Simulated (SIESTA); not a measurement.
SIESTA run on MgTl (Pm-3m, 2 atoms in the cell): relaxation of cell and atoms.

Method: GGA PBEsol, numerical atomic orbitals DZP, PseudoDojo PBEsol standard norm-conserving potentials (rewritten from UPF to PSML) in SIESTA.

```xyz
2
Lattice="3.6378 0.0000 0.0000 0.0000 3.6378 0.0000 0.0000 0.0000 3.6378" Properties=species:S:1:pos:R:3 pbc="T T T"
Mg     0.0000     0.0000     0.0000
Tl     1.8189     1.8189     1.8189
```

Reference input (self-consistent single point, DFT, GGA PBEsol, numerical atomic orbitals DZP, PseudoDojo PBEsol standard norm-conserving potentials (rewritten from UPF to PSML)): XC.functional = GGA; XC.authors = PBEsol; potentials = PseudoDojo PBEsol standard; PAO.BasisSize = DZP; PAO.EnergyShift = 0.01 Ry; MeshCutoff = 300 Ry; kgrid.MonkhorstPack = 7 7 7; OccupationFunction = MP; OccupationMPOrder = 0; ElectronicTemperature = 0.272 eV; MaxSCFIterations = 150; SCF.Mixer.Method = Broyden. This run's input differs from it in these lines:

```diff
@@ -42,2 +42,7 @@
 Diag.ParallelOverK           true
+MD.TypeOfRun                 CG
+MD.Steps                     40
+MD.MaxForceTol               0.02 eV/Ang
+MD.VariableCell              true
+MD.MaxStressTol              0.05 GPa
 WriteForces                  true
```

Output (repeated stretches shortened):

```
        iscf     Eharris(eV)        E_KS(eV)     FreeEng(eV)     dDmax    Ef(eV) dHmax(eV)
   scf:    1    -3259.976185    -3263.278184    -3263.299512  1.431720 -2.864250  4.242961
   scf:    2    -3263.595541    -3263.442883    -3263.466421  0.069110 -2.915851  3.325233
   scf:    3    -3263.662237    -3263.578612    -3263.609739  0.155019 -3.028310  0.703559
   scf:    4    -3263.580689    -3263.579913    -3263.612890  0.006749 -3.027428  0.192105
   scf:    5    -3263.581019    -3263.580686    -3263.614030  0.010068 -3.020498  0.007005
   [... 2 lines left out ...]
   scf:    8    -3263.580853    -3263.580829    -3263.614044  0.000217 -3.024715  0.000459
   scf:    9    -3263.580839    -3263.580834    -3263.614044  0.000024 -3.024919  0.000168
   scf:   10    -3263.580836    -3263.580835    -3263.614044  0.000011 -3.024974  0.000141
   scf:   11    -3263.580835    -3263.580835    -3263.614044  0.000003 -3.024992  0.000124
SCF Convergence by DM+H criterion
max |DM_out - DM_in|         :     0.0000030204
max |H_out - H_in|      (eV) :     0.0001239174
SCF cycle converged after 11 iterations

Using DM_out to compute the final energy and forces

siesta: E_KS(eV) =            -3263.5808

siesta: E_KS - E_eggbox =     -3263.5808

siesta: Atomic forces (eV/Ang):
     1    0.000000    0.000000    0.000000
     2   -0.000000   -0.000000   -0.000000
   Tot   -0.000000   -0.000000   -0.000000
   Max    0.000000
   Res    0.000000    sqrt( Sum f_i^2 / 3N )
   Max    0.000000    constrained

Stress tensor Voigt[x,y,z,yz,xz,xy] (kbar):      -20.85      -20.85      -20.85       -0.00       -0.00       -0.00
(Free)E + p*V (eV/cell)    -3262.9876
Target enthalpy (eV/cell)    -3263.6140

siesta: Stress tensor (static) (eV/Ang**3):
   [... lines left out ...]
siesta: Pressure (static):         20.84997516  kBar
siesta: Pressure (total):         20.84997516  kBar
No target stress found, assuming hydrostatic MD.TargetPressure.
Target stress (kBar)
outcell: Cell volume (Ang**3)        :     51.0915
        iscf     Eharris(eV)        E_KS(eV)     FreeEng(eV)     dDmax    Ef(eV) dHmax(eV)
siesta: Pressure (static):          0.43333262  kBar
siesta: Pressure (total):          0.43333262  kBar
outcell: Cell volume (Ang**3)        :     51.0915
siesta: FreeEng =     -3263.633097
   [... lines left out ...]
               6dxz    6dx2-y2
   2 13.842   1.195   0.198   0.838   0.838   0.838  -0.158  -0.158  -0.158
              1.981   1.981   1.976   1.981   1.976   0.072   0.072   0.147

              0.072   0.147

mulliken: Qtot =       23.000

Mulliken Atomic Populations:
Atom #   charge [q] valence [e]  Species
     1     0.841904    9.158096  Mg
     2    -0.841904   13.841904  Tl
 Total     0.000000
```

The run converged. 

Summary of the result:
- Free energy E − TS: -3263.6331 eV
- Fermi level (on the code's own zero): -3.08 eV
- Pressure: 0.04 GPa
- Final cell: a = b = c = 3.711 Å, α = β = γ = 90.00°
- Final volume per atom: 25.55 Å³
- Relaxation steps: 6

The starting cell comes from a database of computed structures (which also holds hypothetical and non-ambient phases and stackings), without a prior relaxation at this level. Values carry the incompleteness of an atom-centred basis.

Cost on one core of a shared machine: roughly 80 s.
